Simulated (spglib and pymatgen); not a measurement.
## K₂LiRhF₆: a form to analyse

An unreduced description of a crystal follows.

```cif
data_F6K2LiRh
_chemical_formula_sum 'F6 K2 Li1 Rh1'
_space_group_name_H-M_alt 'P 1'
_space_group_IT_number 1
_cell_length_a 5.66519
_cell_length_b 8.01179
_cell_length_c 5.66519
_cell_angle_alpha 135.000
_cell_angle_beta 120.000
_cell_angle_gamma 90.000
loop_
_space_group_symop_operation_xyz
  'x, y, z'
loop_
_atom_site_label
_atom_site_type_symbol
_atom_site_fract_x
_atom_site_fract_y
_atom_site_fract_z
_atom_site_occupancy
F1 F 0.86027 0.24333 0.60334 1
F2 F 0.86027 0.74731 0.61130 1
F3 F 0.36425 0.74731 0.61130 1
F4 F 0.86027 0.74731 0.10732 1
F5 F 0.35629 0.24333 0.60334 1
F6 F 0.86027 0.24333 0.10732 1
K1 K 0.36027 0.24532 0.10732 1
K2 K 0.36027 0.74532 0.10732 1
Li1 Li 0.86027 0.49532 0.10732 1
Rh1 Rh 0.86027 0.99532 0.10732 1
```

Question: What is the symmetry of this crystal? Give space group, standard cell and sites.

Answer: Cubic, point group m-3m, Pearson symbol cF40; the primitive cell holds 10 atoms. Sites, in one of the equivalent choices of origin:

Space group Fm-3m (No. 225); a = 8.012 Å, b = 8.012 Å, c = 8.012 Å, α = 90.00°, β = 90.00°, γ = 90.00°

| atom | site | symmetry | x | y | z |
|---|---|---|---|---|---|
| K | 8c | -43m | 0.2500 | 0.2500 | 0.2500 |
| Li | 4b | m-3m | 0.5000 | 0.5000 | 0.5000 |
| Rh | 4a | m-3m | 0.0000 | 0.0000 | 0.0000 |
| F | 24e | 4m.m | 0.0000 | 0.0000 | 0.2480 |

Coordinates from mp-1111665 of the Materials Project (computed, not measured). Worked out with spglib and pymatgen to 0.01 Å.
